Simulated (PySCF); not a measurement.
Gas-phase reaction: 2 AlF₃ + 3 AlCl₂ → ClF + 5 AlClF

Method: PySCF energies plus ideal-gas RRHO corrections (1 bar). Table values come from the NASA 1993 polynomials. After a fit of one offset per element over all species, the range-separated, M06-2X, PBE0/def2-QZVP and CCSD(T)/def2-TZVPP enthalpies, where run, lie to one side of the table for AlCl₂ (+44 kJ/mol), AlClF (+54 kJ/mol): a fault of the table's entry, another state or a shared error of the levels is possible; this was not checked at source. Open shells (unrestricted): AlCl₂ (multiplicity 2), AlClF (multiplicity 2); the rest are closed-shell singlets. For this reaction the table lies outside the span of B3LYP, CCSD(T), M06-2X, MP2, PBE0, r2SCAN, ωB97M-V, ωB97X-V in their largest bases here; which side is off was not settled. The table's entry may be an old estimate for AlF₃, AlCl₂, ClF, AlClF (not checked at source).

PBE0/def2-TZVP gives ΔH°(298 K) = 842.1 kJ.

Q: What does PBE/def2-SVP give, and where does the table lie?

A: PBE/def2-SVP: 826.3 kJ. Table: 761.6 kJ.
